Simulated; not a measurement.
Band structure of HfNi (P1, 4 atoms in the cell).

```xyz
4
Lattice="1.6009 -4.9169 0.0000 1.6009 4.9169 0.0000 0.0000 0.0000 4.0349" Properties=species:S:1:pos:R:3 pbc="T T T"
Hf     1.5999    -3.5393     3.0068
Hf     1.6138     3.5200     1.0054
Ni     1.5778    -0.8252     3.0502
Ni     1.6122     0.8444     1.0073
```

Level of theory: PBEsol, PAW files made with PBE (plane waves).

Settings: kpoints.mp_grid.grid = 6 6 5; hamiltonian.xc = pbesol; hamiltonian.pseudopotentials = {kind: paw} (the program's default PAW files); scf.occupations.method = fermi_dirac; scf.occupations.width = 0.1 eV; kpoints.band_path.npoints = 8.

The starting cell comes from a database of computed structures (which also holds hypothetical and non-ambient phases and stackings), without a prior relaxation at this level. Its atoms were displaced at random from the sites of space group no. 63. Spin-orbit coupling is off. Spin polarisation is off.

Levels in eV from the Fermi level, bands 41 to 48:
| point | 41 | 42 | 43 | 44 | 45 | 46 | 47 | 48 |
|---|---|---|---|---|---|---|---|---|
| Γ | -1.77 | -1.62 | -0.47 | 0.47 | 0.80 | 1.36 | 2.30 | 2.81 |
| X | -1.69 | -1.36 | -1.17 | -1.04 | 0.06 | 0.51 | 1.26 | 2.85 |
| S | -1.51 | -1.34 | -1.28 | -0.90 | 0.13 | 0.29 | 1.07 | 2.29 |
| R | -1.37 | -1.36 | -0.43 | -0.42 | 0.10 | 0.16 | 0.70 | 0.82 |
| A | -1.44 | -1.42 | -0.74 | -0.72 | 0.42 | 0.43 | 0.90 | 0.95 |
| Z | -1.78 | -1.77 | -0.66 | -0.63 | 0.54 | 0.63 | 1.51 | 1.54 |
| Y | -1.84 | -1.83 | -0.68 | 0.42 | 0.48 | 1.52 | 1.55 | 2.70 |
| X1 | -1.69 | -1.36 | -1.17 | -1.04 | 0.06 | 0.51 | 1.26 | 2.85 |
| A1 | -1.44 | -1.42 | -0.74 | -0.72 | 0.42 | 0.43 | 0.90 | 0.95 |
| T | -1.85 | -1.83 | -1.25 | -1.22 | 1.02 | 1.05 | 2.50 | 2.54 |

Bands cross the Fermi level along this path, so the cell is metallic at this level.

Keys are those of the program.
